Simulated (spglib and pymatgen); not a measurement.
Space group Pm-3m (No. 221); a = b = c = 3.142 Å, α = β = γ = 90.00°

```csv
atom,site,symmetry,x,y,z
Zn,1b,m-3m,0.5000,0.5000,0.5000
Ag,1a,m-3m,0.0000,0.0000,0.0000
```

Task: Do the factor-group analysis of the Γ-point phonons.

Result: Point group m-3m, 2 atoms in the primitive cell, 6 modes. Γ = 2T1u. Acoustic: T1u. IR active: T1u. Raman active: none. Silent: none. (Labels as in phonopy's character tables, standard setting.)

Structure: Materials Project mp-1912, relaxed with DFT. By spglib and pymatgen, symprec 0.01 Å.
